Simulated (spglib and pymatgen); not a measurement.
CsPr2Ag3Te5 in Cmcm

Space group Cmcm (No. 63); a = 4.761 Å, b = 16.495 Å, c = 19.053 Å, α = 90.00°, β = 90.00°, γ = 90.00°

```csv
atom,site,symmetry,x,y,z
Cs,4c,m2m,0.0000,0.5601,0.2500
Pr,8f,m..,0.0000,0.3089,0.0931
Ag,4c,m2m,0.0000,0.1585,0.7500
Ag,8f,m..,0.0000,0.0849,0.0306
Te,8f,m..,0.0000,0.0614,0.6192
Te,8f,m..,0.0000,0.6755,0.0729
Te,4c,m2m,0.0000,0.2464,0.2500
```

**Question.** What layers does a cut along (100) meet, and what is the surface unit cell?

**Answer.** Surface mesh 16.495 Å × 19.053 Å, angle 90.0°, area 314.29 Å². The stacking repeats (up to a lateral shift) every 2.381 Å. Layers (atoms within 0.1 Å grouped), per mesh:

| layer | height (Å) | atoms | gap to next (Å) |
|---|---|---|---|
| 1 | 0.00 | Ag6 Cs2 Pr4 Te10 | 2.38 |

The structure is the DFT-relaxed one (GGA, GGA+U or r2SCAN) of Materials Project entry mp-1190295. By spglib and pymatgen, symprec 0.01 Å.
